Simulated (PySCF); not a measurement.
Gas-phase reaction: InHCl2 + HCl → InH2Cl + Cl2

Energies from PySCF, thermal terms from the rigid-rotor harmonic-oscillator model, ideal gas at 1 bar. † marks an energy on the PBE0/def2-TZVP geometry and frequencies; other levels use their own. CCSD(T) freezes the core. All species are closed-shell singlets. B3LYP is the form with VWN-RPA correlation. In: scalar-relativistic def2 core potential, no spin-orbit coupling. InHCl2, InH2Cl: computed as isolated molecules; such fragments, hydroxides, amides, oligomers or adducts are transient or little studied in the gas. CCSD(T) isn't extrapolated to the basis-set limit; its ΔH°(298 K) is 305.8 kJ in def2-SVP and 289.3 kJ in def2-TZVPP. The harmonic model lacks anharmonicity and excited electronic states, which grow with temperature; levels with a mode under 35 cm⁻¹ are left out. Soft modes under 120 cm⁻¹ make the harmonic entropy rough for InHCl2.

```tsv
level	ΔE electronic, kJ	ΔH°(298 K), kJ	ΔS°(298 K), J/K	ΔG°(2000 K), kJ
B3LYP/def2-TZVP†	275	270	-1	276
BLYP/def2-TZVP†	263	259	-1	264
CCSD(T)/def2-SVP†	310	306	-1	311
CCSD(T)/def2-TZVPP†	294	289	-1	294
PBE/def2-SVP	281	277	-1	280
PBE0/def2-TZVP	280	276	-1	281
LDA/def2-TZVP†	266	262	-1	267
ωB97M-V/def2-TZVP†	282	277	-1	282
```
ΔH° is lowest at BLYP/def2-TZVP† and highest at CCSD(T)/def2-SVP†. No reference value is set beside these.
